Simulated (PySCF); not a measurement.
Gas-phase reaction: 2 InI₃ + F₂ = 2 InF + 3 I₂

Energies from PySCF, thermal terms from the rigid-rotor harmonic-oscillator model, ideal gas at 1 bar. † marks an energy on the PBE0/def2-TZVP geometry and frequencies. MP2 freezes the core. All species are closed-shell singlets. B3LYP is the form with VWN-RPA correlation. I, In: scalar-relativistic def2 core potential, no spin-orbit coupling. MP2 isn't extrapolated to the basis-set limit.

MP2/def2-TZVPP† gives ΔH°(298 K) = 39 kJ.

Q: What do B3LYP/def2-TZVP†, MP2/def2-SVP†, ωB97M-V/def2-TZVP† give?

A: B3LYP/def2-TZVP†: -86 kJ; MP2/def2-SVP†: 122 kJ; ωB97M-V/def2-TZVP†: 2 kJ. For scale, ΔH°(298 K) is 39 kJ at this level, 2 kJ at ωB97M-V/def2-TZVP†, and runs from -178 to 122 kJ over the 18 levels computed.
